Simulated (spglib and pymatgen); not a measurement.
Tl$_{4}$PbSe$_{3}$ in I4/mcm

```cif
data_Pb4Se12Tl16
_chemical_formula_sum 'Tl16 Pb4 Se12'
_space_group_name_H-M_alt 'I4/mcm'
_space_group_IT_number 140
_space_group_name_Hall '-I 4 2c'
_cell_length_a 8.54865
_cell_length_b 8.54865
_cell_length_c 13.08930
_cell_angle_alpha 90.000
_cell_angle_beta 90.000
_cell_angle_gamma 90.000
loop_
_atom_site_label
_atom_site_type_symbol
_atom_site_symmetry_multiplicity
_atom_site_Wyckoff_symbol
_atom_site_fract_x
_atom_site_fract_y
_atom_site_fract_z
_atom_site_occupancy
Tl1 Tl 16 l 0.15117 0.34883 0.15540 1
Pb1 Pb 4 c 0.00000 0.00000 0.00000 1
Se1 Se 4 a 0.00000 0.00000 0.25000 1
Se2 Se 8 h 0.33693 0.16307 0.00000 1
```

### Question
Decompose the zone-centre vibrations into irreducible representations and say which are IR or Raman active.

### Answer
Point group 4/mmm, 16 atoms in the primitive cell, 48 modes. Γ = 3A1g + 3A2g + 2B1g + 3B2g + 5Eg + 2A1u + 5A2u + 3B1u + B2u + 8Eu. Acoustic: A2u + Eu. IR active: 4A2u + 7Eu. Raman active: 3A1g + 2B1g + 3B2g + 5Eg. Silent: 3A2g + 2A1u + 3B1u + B2u. (Labels as in phonopy's character tables, standard setting.)

Structure: Materials Project mp-1189804, relaxed with DFT. Worked out with spglib and pymatgen to 0.01 Å.
